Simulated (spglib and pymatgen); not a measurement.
# GdSbPd: a form to analyse

A powder of GdSbPd is hexagonal.

Simulated powder pattern, Fe Kα, λ = 1.93735 Å (kinematic, ideal powder, no thermal factors, no anomalous dispersion; the 18 strongest lines at most, above 1 %, up to 2θ = 90°):

```csv
2θ (°),I/Imax (%)
28.19,3.1
29.84,2.4
31.98,12
41.51,100
49.90,73
54.33,20
59.23,2.0
60.51,2.1
61.98,4.5
66.86,26
69.44,5.8
76.87,7.2
82.16,1.8
83.46,12
86.97,8.5
87.88,27
```

Q: Assign Miller indices and find the cell.

A: Centring P, a = 4.5926 Å, b = 4.5926 Å, c = 7.5252 Å, α = 90.00°, β = 90.00°, γ = 120.00°. Lines: 28.19° (1 0 -1 0), 29.84° (0002), 31.98° (1 0 -1 1), 41.51° (1 0 -1 2), 49.90° (1 1 -2 0), 54.33° (1 0 -1 3), 59.23° (1 1 -2 2), 60.51° (2 0 -2 1), 61.98° (0004), 66.86° (2 0 -2 2), 69.44° (1 0 -1 4), 76.87° (2 0 -2 3), 82.16° (2 1 -3 1), 83.46° (1 1 -2 4), 86.97° (1 0 -1 5), 87.88° (2 1 -3 2). The structure behind the pattern has space group P6₃mc (No. 186); the lines alone need not fix it.

Coordinates from mp-21061 of the Materials Project (computed, not measured). Worked out with spglib and pymatgen to 0.01 Å.
